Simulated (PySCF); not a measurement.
Gas-phase reaction: 2 Si2H5 + H2 → 4 SiH3

Method: PySCF energies (xtb for GFN2) plus ideal-gas RRHO corrections (1 bar). † marks an energy on the PBE0/def2-TZVP geometry and frequencies; other levels use their own. Open shells (unrestricted): Si2H5 (multiplicity 2), SiH3 (multiplicity 2); the rest are closed-shell singlets. GFN2 has no spin-polarisation term. Si2H5: computed as isolated molecules; such fragments, hydroxides, amides, oligomers or adducts are transient or little studied in the gas. The harmonic model lacks anharmonicity and excited electronic states, which grow with temperature; levels with a mode under 35 cm⁻¹ are left out. Internal rotation in Si2H5 is treated as a harmonic vibration of one conformer, which makes the entropy rough.

```csv
level,"ΔE electronic, kJ","ΔH°(298 K), kJ","ΔS°(298 K), J/K","ΔG°(1200 K), kJ"
BLYP/def2-TZVP†,302,294,154,128
GFN2-xTB,256,257,152,91
M06-2X/def2-TZVP†,321,312,154,147
ωB97M-V/def2-TZVP†,340,331,154,165
ωB97X-V/def2-TZVP†,345,336,154,171
```
ΔH° is lowest at GFN2-xTB and highest at ωB97X-V/def2-TZVP†. No reference value is set beside these.
